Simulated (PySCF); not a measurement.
Gas-phase reaction: 3 SnO2 + SnHF3 + H2O ⇌ 3 HOF + 4 SnO

Computed with PySCF (xtb for GFN2) and rigid-rotor harmonic-oscillator thermochemistry at 1 bar. † marks an energy on the PBE0/def2-TZVP geometry and frequencies; other levels use their own. MP2 and CCSD(T) freeze the core. All species are closed-shell singlets. Sn: scalar-relativistic def2 core potential, no spin-orbit coupling. SnO2, SnHF3: computed as isolated molecules; such fragments, hydroxides, amides, oligomers or adducts are transient or little studied in the gas. MP2 isn't extrapolated to the basis-set limit; its ΔH°(298 K) is 688.9 kJ in def2-SVP and 806.5 kJ in def2-TZVPP. CCSD(T) isn't extrapolated to the basis-set limit; its ΔH°(298 K) is 589.1 kJ in def2-SVP and 749.4 kJ in def2-TZVPP. The harmonic model lacks anharmonicity and excited electronic states, which grow with temperature; levels with a mode under 35 cm⁻¹ are left out. Warning, large T1 diagnostic: SnO, SnO2 (CCSD(T)/def2-SVP†).

```csv
level,"ΔE electronic, kJ","ΔH°(298 K), kJ","ΔS°(298 K), J/K","ΔG°(2500 K), kJ"
BLYP/def2-TZVP†,670,678,337,-55
CCSD(T)/def2-SVP†,581,589,337,-144
GFN2-xTB,309,319,285,-274
HF/def2-TZVP†,739,747,337,14
MP2/def2-TZVPP†,798,806,337,73
PBE/def2-TZVP†,727,735,337,2
PBE0/def2-QZVP†,755,763,337,30
PBE0/def2-TZVP,741,749,337,15
r2SCAN/def2-TZVP†,795,803,337,69
LDA/def2-TZVP†,780,789,337,55
```
ΔH° is lowest at GFN2-xTB and highest at MP2/def2-TZVPP†. No reference value is set beside these.
